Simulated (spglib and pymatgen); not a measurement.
Space group I4mm (No. 107); a = b = 4.270 Å, c = 9.869 Å, α = β = γ = 90.00°

```
atom  site  symmetry       x       y       z
----  ----  --------  ------  ------  ------
La      2a       4mm  0.0000  0.0000  0.9995
Si      2a       4mm  0.0000  0.0000  0.4119
Si      4b      2mm.  0.0000  0.5000  0.2620
Rh      2a       4mm  0.0000  0.0000  0.6545
```

Problem. Compute the powder pattern for neutron radiation (λ = 1.5401 Å).

Solution. Simulated powder pattern, neutron, λ = 1.5401 Å (kinematic, ideal powder, no thermal factors, coherent scattering alone; the 30 strongest lines at most, above 1 %, up to 2θ = 90°):

```csv
2θ (°),d (Å),I/Imax (%),hkl
22.67,3.919,7.7,(101)
29.55,3.019,25,(110)
34.37,2.606,81,(103)
34.80,2.575,100,(112)
36.37,2.467,9.5,(004)
42.29,2.135,92,(200)
47.54,1.910,30,(114)
48.50,1.875,3.8,(211)
50.91,1.792,34,(105)
55.59,1.651,70,(213)
55.83,1.645,1.5,(006)
56.98,1.614,18,(204)
61.34,1.510,50,(220)
64.43,1.444,38,(116)
66.27,1.409,1.2,(301)
68.26,1.372,43,(215)
69.54,1.350,12,(310)
70.22,1.339,8.5,(107)
72.25,1.306,24,(303)
72.45,1.303,4.0,(206)
72.50,1.302,61,(312)
73.46,1.288,12,(224)
77.25,1.234,11,(008)
81.10,1.184,27,(314)
81.83,1.176,1.8,(321)
83.68,1.154,17,(305)
84.80,1.142,2.3,(118)
85.52,1.134,14,(217)
87.44,1.114,39,(323)
87.64,1.112,3.3,(226)
```

Coordinates from mp-1070124 of the Materials Project (computed, not measured). Analysis: spglib and pymatgen, 0.01 Å.
